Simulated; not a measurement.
SiRu in Fm-3m

Space group Fm-3m (No. 225); a = b = c = 4.8361 Å, α = β = γ = 90.00°

| atom | site | symmetry | x | y | z |
|---|---|---|---|---|---|
| Si | 4a | m-3m | 0.0000 | 0.0000 | 0.0000 |
| Ru | 4b | m-3m | 0.5000 | 0.5000 | 0.5000 |

Problem. What layers does a cut along (110) meet, and what is the surface unit cell?

Solution. Surface mesh 3.420 Å × 4.836 Å, angle 90.0°, area 16.54 Å². The stacking repeats (up to a lateral shift) every 1.710 Å. Layers (atoms within 0.1 Å grouped), per mesh:

| layer | height (Å) | atoms | gap to next (Å) |
|---|---|---|---|
| 1 | 0.00 | Ru Si | 1.71 |

The structure was relaxed: PBEsol, not spin-polarised, no dispersion term. The cell is a decorated prototype, which may or may not be a known phase. Analysis: spglib and pymatgen, 0.01 Å.
